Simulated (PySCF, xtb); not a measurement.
BeGe2H6, SMILES [Be]([GeH3])[GeH3].

GFN2-xTB (xtb 6.7.1) at its own geometry gives an orbital gap of 3.24 eV and a dipole moment of 0.08 D.

Geometry: PBE-D3(BJ)/def2-SVP. The structure was generated by enumeration; whether it is a known compound was not checked.

Task: What does r2SCAN/def2-TZVPD (PySCF) give? (An estimate is asked for; the answer gives what the named calculation found.)

Result: gap 4.38 eV (levels -6.72 and -2.35 eV), dipole 0.00 D.
